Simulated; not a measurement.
Dissociation curve of HF, singlet.

- CASSCF(8,5)/cc-pVDZ
- RCCSD = CCSD on RHF/cc-pVDZ, frozen core

The active space was taken from AVAS on the full valence shells. The lowest solution found at each distance is kept, so the active orbitals can change their character along the curve. Natural occupation numbers of the active orbitals and the T1 diagnostic of RCCSD:

| R / Å | occupations | T1 |
|---|---|---|
| 0.64 | 2.00 2.00 2.00 1.99 0.01 | 0.003 |
| 0.69 | 2.00 2.00 2.00 1.99 0.01 | 0.003 |
| 0.74 | 2.00 2.00 2.00 1.99 0.01 | 0.004 |
| 0.77 | 2.00 2.00 2.00 1.99 0.01 | 0.004 |
| 0.81 | 2.00 2.00 2.00 1.99 0.01 | 0.004 |
| 0.83 | 2.00 2.00 2.00 1.99 0.01 | 0.005 |
| 0.86 | 2.00 2.00 2.00 1.98 0.02 | 0.005 |
| 0.89 | 2.00 2.00 2.00 1.98 0.02 | 0.005 |
| 0.92 | 2.00 2.00 2.00 1.98 0.02 | 0.006 |
| 0.95 | 2.00 2.00 2.00 1.98 0.02 | 0.006 |
| 1.00 | 2.00 2.00 2.00 1.97 0.03 | 0.007 |
| 1.04 | 2.00 2.00 2.00 1.97 0.03 | 0.008 |
| 1.11 | 2.00 2.00 2.00 1.96 0.05 | 0.009 |
| 1.18 | 2.00 2.00 2.00 1.94 0.06 | 0.011 |
| 1.28 | 2.00 2.00 2.00 1.92 0.08 | 0.014 |
| 1.40 | 2.00 2.00 2.00 1.87 0.13 | 0.018 |
| 1.54 | 2.00 2.00 2.00 1.81 0.19 | 0.025 |
| 1.75 | 2.00 2.00 2.00 1.68 0.33 | — |
| 1.92 | 2.00 2.00 2.00 1.56 0.44 | — |
| 2.19 | 2.00 2.00 2.00 1.38 0.62 | — |
| 2.58 | 2.00 2.00 2.00 1.20 0.80 | — |
| 2.99 | 2.00 2.00 2.00 1.10 0.90 | — |

Dashes: no converged value, or the column stops at the first point that the program doubted or that broke a chosen test of continuity, which isn't proof of a fault.

The T1 diagnostic of CCSD on the restricted reference of RCCSD exceeds 0.045 at 1.92 to 2.99 Å.
